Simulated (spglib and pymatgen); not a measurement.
## NiP₈W structure problem

NiP8W: trigonal, a = 6.2259 Å, b = 6.2259 Å, c = 8.7473 Å, α = 90.00°, β = 90.00°, γ = 120.00°.

Task: Give the spacings of the planes (210) and (100) and the angle between them.

Result: d(210) = 2.038 Å, d(100) = 5.392 Å, angle between normals 19.1°; both lie in the zone [0 0 -1].

Task: Compute d for (-1 0 3) and (201) and their interplanar angle.

Result: d(-1 0 3) = 2.565 Å, d(201) = 2.576 Å, angle between normals 101.3°; both lie in the zone [010].

Task: Compute d for (3 1 -2) and (0 1 -1) and their interplanar angle.

Result: d(3 1 -2) = 1.415 Å, d(0 1 -1) = 4.590 Å, angle between normals 43.3°; both lie in the zone [133].

Coordinates from mp-1209791 of the Materials Project (computed, not measured). Analysis: spglib and pymatgen, 0.01 Å.
